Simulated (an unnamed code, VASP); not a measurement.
**Cross-check of HfCuNi (HfCuNi in the AlB2 type) between VASP and the unnamed code**

Wanted: the spread between two codes on one cell, functional and k mesh. The cell is generated by rule, not measured, and may not be a known phase. The cell is taken from a series of runs on this material, whose earlier steps may have relaxed, scaled, displaced or heated it; both programs get it as it stands.

Program: the unnamed code. Level of theory: plane waves, with VASP 6.6.1 beside it; PBEsol. Results are calculated unless marked as measured.

The structure was built from a prototype and need not be the compound's stable phase.

### 1. Starting point

Symmetry: P-6m2, No. 187, hexagonal system. The conventional cell has a = 3.674 Å, b = 3.674 Å, c = 3.858 Å, α = 90.00°, β = 90.00°, γ = 120.00°. Nearest to Hf lie 6 Ni at 2.87 Å and 6 Cu at 2.87 Å. Nearest to Cu lie 3 Ni at 2.12 Å and 6 Hf at 2.87 Å. Nearest to Ni lie 3 Cu at 2.12 Å and 6 Hf at 2.87 Å. Farther neighbours are not listed.

Coordinates:

```xyz
3
Lattice="3.6744 0.0000 0.0000 -1.8372 3.1822 0.0000 0.0000 0.0000 3.8582" Properties=species:S:1:pos:R:3 pbc="T T T"
Hf    0.0000    0.0000    0.0000
Cu    0.0000    2.1214    1.9291
Ni    1.8372    1.0607    1.9291
```

### 2. VASP: single point, PBEsol

A single point takes one fixed geometry, so differences don't come from the geometry; what else differs is listed under the comparison.

Lines of VASP's logs that name or quote its potential files are left out.

File INCAR:

```
SYSTEM = HfCuNi
PREC = Accurate
ENCUT = 600
EDIFF = 1E-06
NELM = 120
ISMEAR = 0
SIGMA = 0.1
LREAL = .FALSE.
ALGO = Normal
GGA = PS
NBANDS = 21
LASPH = .TRUE.
LORBIT = 11
LWAVE = .FALSE.
LCHARG = .FALSE.
ISIF = 2
GGA_COMPAT = .FALSE.
```

File POSCAR:

```
HfCuNi
1.0
    3.6744400000      0.0000000000      0.0000000000
   -1.8372200000      3.1821500000      0.0000000000
    0.0000000000      0.0000000000      3.8581600000
Hf Cu Ni
1 1 1
Direct
    0.0000000000      0.0000000000      0.0000000000
    0.3333333333      0.6666666667      0.5000000000
    0.6666666667      0.3333333333      0.5000000000
```

File KPOINTS:

```
Automatic mesh
0
Gamma
6 6 6
0 0 0
```

PAW data sets: Hf_pv, Cu and Ni (PBE family, release 64).

Launch:

```
mpirun -np 1 vasp_std
```

Numbers of over 12 decimals in the logs are rounded to 6 here.

Log:

```text
[banner, memory and clock lines left out]
running    1 mpi-ranks, on    1 nodes
 distrk:  each k-point on    1 cores,    1 groups
 distr:  one band on    1 cores,    1 groups

 POSCAR found type information on POSCAR HfCuNi
 POSCAR found :  3 types and       3 ions
|                                                                             |
|               ----> ADVICE to this user running VASP <----                  |
|                                                                             |
|     You enforced a specific xc type in the INCAR file but a different       |
|     [... a line on the potential file left out ...]
|     I HOPE YOU KNOW WHAT YOU ARE DOING!                                     |
|                                                                             |

 LDA part: xc-table for (Slater+PW92), standard interpolation
 POSCAR, INCAR and KPOINTS ok, starting setup
 FFT: planning ... GRIDC
 FFT: planning ... GRID_SOFT
 FFT: planning ... GRID
 WAVECAR not read
 entering main loop
       N       E                     dE             d eps       ncg     rms          rms(c)
DAV:   1     0.211869456095E+03    0.21187E+03   -0.15859E+04  1176   0.212E+03
DAV:   2    -0.108946316334E+02   -0.22276E+03   -0.21458E+03  1191   0.404E+02
DAV:   3    -0.232918057415E+02   -0.12397E+02   -0.11675E+02  1481   0.108E+02
DAV:   4    -0.237916496471E+02   -0.49984E+00   -0.49668E+00  1383   0.204E+01
DAV:   5    -0.238127880439E+02   -0.21138E-01   -0.21111E-01  1738   0.407E+00    0.550E+01
DAV:   6    -0.255586220270E+02   -0.17458E+01   -0.56165E+01  1289   0.198E+02    0.218E+01
DAV:   7    -0.226556882535E+02    0.29029E+01   -0.33722E+01  1613   0.105E+02    0.294E+01
DAV:   8    -0.226732341366E+02   -0.17546E-01   -0.25188E+01  1756   0.106E+02    0.191E+01
DAV:   9    -0.207423379362E+02    0.19309E+01   -0.82662E+00  1571   0.940E+01    0.412E+00
DAV:  10    -0.206189290934E+02    0.12341E+00   -0.10133E+00  1750   0.134E+01    0.138E+00
DAV:  11    -0.206267304780E+02   -0.78014E-02   -0.76383E-02  1729   0.412E+00    0.105E+00
DAV:  12    -0.206219752231E+02    0.47553E-02   -0.52462E-02  1723   0.404E+00    0.454E-01
DAV:  13    -0.206199548718E+02    0.20204E-02   -0.12837E-02  1822   0.180E+00    0.345E-01
DAV:  14    -0.206196383636E+02    0.31651E-03   -0.99916E-04  1738   0.726E-01    0.817E-02
DAV:  15    -0.206196427659E+02   -0.44023E-05   -0.84520E-05  1746   0.124E-01    0.111E-01
DAV:  16    -0.206195896408E+02    0.53125E-04   -0.11324E-04  1796   0.187E-01    0.318E-02
DAV:  17    -0.206195882351E+02    0.14057E-05   -0.14045E-05  1771   0.407E-02    0.170E-02
DAV:  18    -0.206195883258E+02   -0.90666E-07   -0.32329E-07   688   0.730E-03
   1 F= -.20619588E+02 E0= -.20608629E+02  d E =-.219189E-01
```

From OUTCAR (step 2):

```text
ion  position               nearest neighbor table
   1  0.000  0.000  0.000-   2 2.87   2 2.87   3 2.87   3 2.87   2 2.87   3 2.87   2 2.87   3 2.87
                             3 2.87   3 2.87   2 2.87   2 2.87
   2  0.333  0.667  0.500-   3 2.12   3 2.12   3 2.12   1 2.87   1 2.87   1 2.87   1 2.87   1 2.87
                             1 2.87
   3  0.667  0.333  0.500-   2 2.12   2 2.12   2 2.12   1 2.87   1 2.87   1 2.87   1 2.87   1 2.87
                             1 2.87

  LATTYP: Found a hexagonal cell.
 ALAT       =     3.6744400000
 C/A-ratio  =     1.0499994557

 Subroutine GETGRP returns: Found 12 space group operations
 (whereof 12 operations were pure point group operations)

The static configuration has the point symmetry D_3h.

 Found     28 irreducible k-points:

   k-points           NKPTS =     28   k-points in BZ     NKDIM =     28   number of bands    NBANDS=     21

   dimension x,y,z NGX =    30 NGY =   30 NGZ =   32
   dimension x,y,z NGXF=    60 NGYF=   60 NGZF=   64

   ENCUT  =  600.0 eV  44.10 Ry    6.64 a.u.   7.34  7.34  7.71*2*pi/ulx,y,z

   NELECT =      31.0000    total number of electrons

 k-points in reciprocal lattice and weights: Automatic mesh
   0.00000000  0.00000000  0.00000000       0.005
   0.16666667  0.00000000  0.00000000       0.028
   0.33333333  0.00000000  0.00000000       0.028
   0.50000000  0.00000000  0.00000000       0.014
   0.16666667  0.16666667  0.00000000       0.028
   0.33333333  0.16666667  0.00000000       0.056
   0.33333333  0.33333333  0.00000000       0.009
   0.00000000  0.00000000  0.16666667       0.009
   0.16666667  0.00000000  0.16666667       0.056
[...]
0.33333333  0.16666667  0.50000000       0.056
   0.33333333  0.33333333  0.50000000       0.009

 average (electrostatic) potential at core
       1 -35.9721       2 -64.9764       3 -84.4737

 E-fermi :   6.8967

 k-point     1 :       0.0000    0.0000    0.0000
  band No.  band energies     occupation
    ...
     10       4.1235      2.00000
     11       4.1235      2.00000
     12       4.7375      2.00000
     13       4.8914      2.00000
     14       4.8915      2.00000
     15       7.2796      0.00000
     16       7.2797      0.00000
     17       7.2819      0.00000
     18       8.7890      0.00000
     19       9.9841      0.00000
    ...

 k-point     2 :       0.1667    0.0000    0.0000
  band No.  band energies     occupation
    ...
     10       4.0517      2.00000
     11       4.4595      2.00000
     12       4.4705      2.00000
     13       4.9355      2.00000
     14       5.0154      2.00000
     15       7.0584      0.02222
     16       7.5461      0.00000
     17       7.6140      0.00000
     18       7.6312      0.00000
     19       9.9920      0.00000
    ...

 k-point     3 :       0.3333    0.0000    0.0000
  band No.  band energies     occupation
    ...
     11       4.1667      2.00000
     12       4.5706      2.00000
     13       5.1243      2.00000
     14       5.2186      2.00000
     15       6.6549      1.99937
     16       7.2603      0.00000
     17       7.8088      0.00000
     18       8.5265      0.00000
     19      10.0072      0.00000
     20      11.0476      0.00000
    ...

  Total        4.1334800      4.1334583     -4.3492670      0.0000000      0.0000000      0.0000000
  in kB      146.8028158    146.8020422   -154.4666087      0.0000000      0.0000000      0.0000000
  external PRESSURE =      46.3794164 kB  Pullay stress =       0.0000000 kB

  energy-cutoff  :      600.00
  volume of cell :       45.11
      direct lattice vectors                 reciprocal lattice vectors
     3.674440000  0.000000000  0.000000000     0.272150314  0.157126471  0.000000000
    -1.837220000  3.182150000  0.000000000     0.000000000  0.314252942  0.000000000
     0.000000000  0.000000000  3.858160000     0.000000000  0.000000000  0.259190910

 POSITION                                       TOTAL-FORCE (eV/Angst)
 -----------------------------------------------------------------------------------
      0.00000      0.00000      0.00000        -0.000000     -0.000000      0.000000
     -0.00000      2.12143      1.92908         0.000000     -0.000000      0.000000
      1.83722      1.06072      1.92908        -0.000000      0.000000      0.000000
 -----------------------------------------------------------------------------------
    total drift:                                0.000007     -0.000020     -0.000000

  FREE ENERGIE OF THE ION-ELECTRON SYSTEM (eV)
  ---------------------------------------------------
  free  energy   TOTEN  =       -20.6195883258 eV

  energy  without entropy=      -20.5976694545  energy(sigma->0) =      -20.60862889

 total charge
# of ion       s       p       d       tot
------------------------------------------
    1        0.331   6.381   1.383   8.096
    2        0.615   0.549   9.136  10.300
    3        0.617   0.542   8.426   9.586
--------------------------------------------------
tot          1.564   7.472  18.945  27.981

[... 3 further parts left out ...]
```

This run has no spin polarisation, so a moment on Ni, if there is one, isn't seen. Its electron count is odd, so without a moment it is a metal by construction.

### 3. The unnamed code: single point, PBEsol

The unnamed code runs on its PAW soft_1 files.

The same cell, functional, mesh and smearing now go to the unnamed code, which takes its cutoff from its data sets.

File input.yaml:

```yaml
crystal:
  lattice:
    - [3.67444, 0.0, 0.0]
    - [-1.83722, 3.18215, 0.0]
    - [0.0, 0.0, 3.85816]
  atoms:
    - { symbol: Hf, position: [0.0, 0.0, 0.0] }
    - { symbol: Cu, position: [0.33333333, 0.66666667, 0.5] }
    - { symbol: Ni, position: [0.66666667, 0.33333333, 0.5] }
kpoints:
  mp_grid: { grid: [6, 6, 6] }
hamiltonian:
  xc: pbesol
  pseudopotentials: { kind: paw, paw: { folder: soft_1 }, xc_functional: pbe }
scf:
  occupations: { method: gaussian, width: 0.1 }
output:
  forces: true
  stress: true
  eigenvalues: true
```

Launch:

```
dft run input.yaml --threads 4 --pin off --max-ram 12288MiB --backend cpu --events-out ev --progress --plain --runs-dir out
```

Log:

```text
Engine: dft, aarch64-unknown-linux-gnu
Pseudopotentials: kind: paw
Pseudopotential: Hf, paw, valence charge 26, recommended cutoff 420 eV (normal), soft_1/Hf.paw
Pseudopotential: Cu, paw, valence charge 19, recommended cutoff 420 eV (normal), soft_1/Cu.paw
Pseudopotential: Ni, paw, valence charge 18, recommended cutoff 420 eV (normal), soft_1/Ni.paw
Functional definition: PBEsol
  exchange = pbesol_x
  correlation = pbesol_c
Crystal: 3 atoms, lattice volume = 45.112 Å³
Basis set: ecut = 420 eV, 877 PW (Γ), exchange–correlation on 50×50×54 points (8 copies of the dense FFT grid, shifted against one another)
Bands: 38, of which v1, the nominal top of the filled ones, is band 32 counted from 1 (31 counted from 0)
Symmetry: 12 space group operations
Space group: P-6m2 (ITA 187), of the structure as read, at distance tolerance 3.6e-5 Å
k-points: 28 of 216 (time reversal used)
Non-local potential: Hf, projectors of the file, l = 0: 3, l = 1: 2, l = 2: 2, l = 3: 3
Non-local potential: Cu, projectors of the file, l = 0: 3, l = 1: 2, l = 2: 3, l = 3: 1
Non-local potential: Ni, projectors of the file, l = 0: 3, l = 1: 2, l = 2: 3, l = 3: 1
PAW form: soft (Blöchl's): semilocal exchange-correlation on the pseudo side does not see the compensation charge
PAW frozen core: Hf, regenerated for the run's functional, and the local potential with it (the file was generated under x = pbe(κ = 0.804, μ = 0.219515), c = pbe(β = 0.066725))
PAW frozen core: Cu, regenerated for the run's functional, and the local potential with it (the file was generated under x = pbe(κ = 0.804, μ = 0.219515), c = pbe(β = 0.066725))
PAW frozen core: Ni, regenerated for the run's functional, and the local potential with it (the file was generated under x = pbe(κ = 0.804, μ = 0.219515), c = pbe(β = 0.066725))
PAW one-centre angular grid: Hf, 590 points (default); XC on 64 Gauss nodes
PAW one-centre angular grid: Cu, 590 points (default); XC on 64 Gauss nodes
PAW one-centre angular grid: Ni, 590 points (default); XC on 64 Gauss nodes
Initial density: superposition of atomic densities (chi_scale 0.1, normalization cell, long waves kept (reshape's long-wave potential 0.00 eV rms))
Initial wavefunctions: pseudopotential atomic-orbital guess
Functional: x = pbesol(κ = 0.804, μ = 0.123457), c = pbesol(β = 0.046)
SCF iter   1: F=—  HF=-28005.377145 eV  |F-HF|=—  |Δ(HF+E_count)|=         —  Δρ=8.57e-1  dr2=2.69e2  ethr=3.10e-3  ⟨swp⟩=5.4  Hψ=3413  notcnv=0
preconditioner: auto → Kerker (q_TF=auto, 2.884 Å⁻¹)  [metal: Δε(μ)=0.043 eV  Ē_g=13.849 eV  σ=0.100 eV  W_gap=0.24  n_scr=20 (ndim 8)  ℏωp=37.1 eV  f_vac=0.000  D(μ)=5.78/eV (n_scr^D=82)]
SCF iter   2: F=—  HF=-27996.275718 eV  |F-HF|=—  |Δ(HF+E_count)|=    9.10e0  Δρ=4.44e-1  dr2=7.68e1  ethr=3.10e-3  ⟨swp⟩=3.0  Hψ=2414  notcnv=0  defer=29
SCF iter   3: F=—  HF=-27992.861144 eV  |F-HF|=—  |Δ(HF+E_count)|=    3.41e0  Δρ=9.40e-2  dr2=4.72e0  ethr=3.10e-3  ⟨swp⟩=2.7  Hψ=1799  notcnv=0  defer=24
SCF iter   4: F=—  HF=-27992.414222 eV  |F-HF|=—  |Δ(HF+E_count)|=   4.47e-1  Δρ=4.77e-2  dr2=1.28e0  ethr=3.10e-3  ⟨swp⟩=2.0  Hψ=1637  notcnv=0  defer=31
SCF iter   5: F=—  HF=-27992.288697 eV  |F-HF|=—  |Δ(HF+E_count)|=   1.26e-1  Δρ=2.19e-2  dr2=3.39e-1  ethr=2.04e-3  ⟨swp⟩=2.0  Hψ=1190  notcnv=0  defer=31
SCF iter   6: F=—  HF=-27992.230478 eV  |F-HF|=—  |Δ(HF+E_count)|=   5.82e-2  Δρ=1.03e-2  dr2=4.74e-2  ethr=5.38e-4  ⟨swp⟩=2.1  Hψ=1436  notcnv=0  defer=33
SCF iter   7: F=—  HF=-27992.234102 eV  |F-HF|=—  |Δ(HF+E_count)|=   3.62e-3  Δρ=7.64e-3  dr2=2.70e-2  ethr=7.53e-5  ⟨swp⟩=2.0  Hψ=1235  notcnv=0  defer=33
SCF iter   8: F=—  HF=-27992.225067 eV  |F-HF|=—  |Δ(HF+E_count)|=   9.04e-3  Δρ=4.74e-3  dr2=8.72e-3  ethr=4.28e-5  ⟨swp⟩=2.0  Hψ=1366  notcnv=0  defer=33
SCF iter   9: F=—  HF=-27992.223854 eV  |F-HF|=—  |Δ(HF+E_count)|=   1.21e-3  Δρ=5.34e-4  dr2=1.29e-4  ethr=1.38e-5  ⟨swp⟩=2.0  Hψ=1250  notcnv=0  defer=33
SCF iter  10: F=—  HF=-27992.223838 eV  |F-HF|=—  |Δ(HF+E_count)|=   1.65e-5  Δρ=2.05e-4  dr2=1.64e-5  ethr=2.04e-7  ⟨swp⟩=2.1  Hψ=1776  notcnv=0  defer=33
SCF iter  11: F=—  HF=-27992.223842 eV  |F-HF|=—  |Δ(HF+E_count)|=   3.93e-6  Δρ=6.42e-5  dr2=1.50e-6  ethr=2.60e-8  ⟨swp⟩=2.1  Hψ=1457  notcnv=0  defer=33
SCF iter  12: F=—  HF=-27992.223841 eV  |F-HF|=—  |Δ(HF+E_count)|=   3.67e-7  Δρ=2.73e-5  dr2=2.07e-7  ethr=2.38e-9  ⟨swp⟩=2.0  Hψ=1791  notcnv=0  defer=33
SCF iter  13: F=-27992.223841 eV  HF=-27992.223841 eV  |F-HF|=4.63e-8  |Δ(HF+E_count)|=   2.35e-8  Δρ=1.14e-5  dr2=3.59e-8  ethr=1.59e-10  ⟨swp⟩=9.6  Hψ=5099  notcnv=0
SCF 1 converged in 13 iterations: F = -27992.223841 eV  dr2 = 3.59e-8
  greatest PAW one-centre occupation: 1.001 electrons in one spin orbital (limit 2), on the Ni atom at site 2 (counted from 0), in its partial waves of l = 1
SCF converged after 13 iterations
Free energy (F): -27992.223841 eV
Harris-Foulkes:  -27992.223841 eV  (|F-HF|=4.63e-8)
Internal energy: -27992.201731 eV  (E = F + TS)
E sigma→0 (E₀):  -27992.212786 eV
Entropy (-TS):   -0.022110 eV (-7.370 meV/atom)
Fermi energy:    17.809742 eV
--- Per-component energies (eV) ---
  E_band       = -687.584856
  E_kinetic    = 1013.758478
  E_local      = -14056.931710  (includes V_loc(G=0)·N_el)
  E_nonlocal   = 838.721623
  E_hartree    = 6701.848766
  E_xc         = -446.166843
  E_vxc        = -489.996674  (∫ρ·V_xc dr)
  E_paw        = -10975.719331  (= ΣΔE_a)
  E_vpaw       = -1396.841746  (= ΣTr[D̂ρ^β])
  E_aug_tail   = 0.001901  (compensation charges beyond the density's cutoff)
  E_ewald      = -11069.369164
  E_core_change = 1.654548  (= ΣΔE_core)
  E_smearing   = -0.022110  (= −TS)
  E_closure    = -0.000000  (closes the sum)
  Σ components = -27992.223841   (vs F -27992.223841, Δ=0.00e0)
--- Forces (eV/Å), atoms counted from 1 ---
  atom   1  Hf     0.00000000    -0.00000000     0.00000000
  atom   2  Cu     0.00000000     0.00000000     0.00000000
  atom   3  Ni    -0.00000000     0.00000000     0.00000000
  max |Σ_I F_I| component: 5.55e-17 eV/Å
--- Stress (GPa, compression-positive) ---
       15.275787       0.000000       0.000000
        0.000000      15.275787       0.000000
        0.000000       0.000000     -15.059500
  P = ⅓ Tr σ = 5.1640 GPa (51.640 kbar)
--- Band table (eV; the first three rows and the last of 28) ---
  k-point 0: bands = [... 28 lower, 15.8101, 15.8101, 18.1897, 18.1897, 18.2060, 19.6710, 20.9136, 20.9136, ... 2 higher]
  k-point 1: bands = [... 28 lower, 15.8721, 15.8721, 17.3743, 18.5176, 18.5176, 19.6880, 20.7611, 20.7611, ... 2 higher]
  k-point 2: bands = [... 28 lower, 15.9384, 15.9384, 16.3840, 19.2426, 19.2426, 20.0850, 20.5021, 20.5021, ... 2 higher]
  k-point 27: bands = [... 28 lower, 16.1360, 16.2932, 16.9783, 17.1863, 17.4030, 17.6475, 21.1105, 22.0535, ... 2 higher]
```

The job ended after 1.7 s (4 threads of Arm Neoverse V2, shared host; peak memory 0.35 GiB).

The run ends at a pressure of 5.16 GPa.

### 4. Comparison

Known differences besides the potentials themselves: the data sets hold 63 valence electrons in the unnamed code (on its PAW soft_1 files) and 31 in VASP; the cutoff is 420 eV in the unnamed code and 600 eV in VASP; the unnamed code makes its cores anew for this functional, VASP keeps those of its PBE data sets. Total energies have different zeros and are not compared.

Both answers:

```csv
quantity,unnamed code,VASP,difference
pressure (GPa),5.16,4.64,+0.53
```

### 5. Outcome

- difference in pressure (single point, PBEsol): 0.53 GPa

What this shows: The difference in pressure is 0.53 GPa (single point, PBEsol), within the 1 GPa picked in this series as the mark of a large difference. The data sets hold unlike numbers of valence electrons (63 in the unnamed code and 31 in VASP), so part of the differences may come from the potentials. Such differences can come from data sets, numerical settings and the points named under the comparisons, not from the functional's error against experiment.

[Lines on the potential files, build, host, timing and source positions are cut from VASP's logs without a mark.]

[Logs are printed without paths, hosts, clocks, repeated set-up lines and the standing remarks that a program may print on its own settings, such as how far it seeks lower states.]

[Hosts, paths, dates, database ids (printed as entryN), source tags and the programs' standing remarks are cut or masked in the printed files.]

[VASP runs that did not converge can be left out without a line of their own.]
